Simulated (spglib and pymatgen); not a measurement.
Space group P4/nmm, origin choice 1 (No. 129); a = b = 4.6826 Å, c = 10.2073 Å, α = β = γ = 90.00°

| atom | site | symmetry | x | y | z |
|---|---|---|---|---|---|
| Nd | 2c | 4mm | 0.0000 | 0.5000 | 0.2331 |
| Ni | 2c | 4mm | 0.5000 | 0.0000 | 0.3761 |
| Ni | 2a | -4m2 | 0.0000 | 0.0000 | 0.0000 |
| Bi | 2c | 4mm | 0.5000 | 0.0000 | 0.1245 |
| Bi | 2b | -4m2 | 0.5000 | 0.5000 | 0.5000 |

Problem. What layers does a cut along (001) meet, and what is the surface unit cell?

Solution. Surface mesh 4.683 Å × 4.683 Å, angle 90.0°, area 21.93 Å². The stacking repeats (up to a lateral shift) every 10.207 Å. Layers (atoms within 0.1 Å grouped), per mesh:

```json
[
 {"layer": "1", "height (Å)": "0.00", "atoms": "Ni", "gap to next (Å)": "1.26"},
 {"layer": "2", "height (Å)": "1.26", "atoms": "Bi2", "gap to next (Å)": "1.26"},
 {"layer": "3", "height (Å)": "2.53", "atoms": "Ni", "gap to next (Å)": "1.46"},
 {"layer": "4", "height (Å)": "3.99", "atoms": "Nd", "gap to next (Å)": "1.11"},
 {"layer": "5", "height (Å)": "5.10", "atoms": "Bi", "gap to next (Å)": "1.27"},
 {"layer": "6", "height (Å)": "6.37", "atoms": "Ni2", "gap to next (Å)": "1.27"},
 {"layer": "7", "height (Å)": "7.64", "atoms": "Bi", "gap to next (Å)": "1.11"},
 {"layer": "8", "height (Å)": "8.75", "atoms": "Nd", "gap to next (Å)": "1.46"}
]
```

Structure: Materials Project mp-976277, relaxed with DFT. By spglib and pymatgen, symprec 0.01 Å.
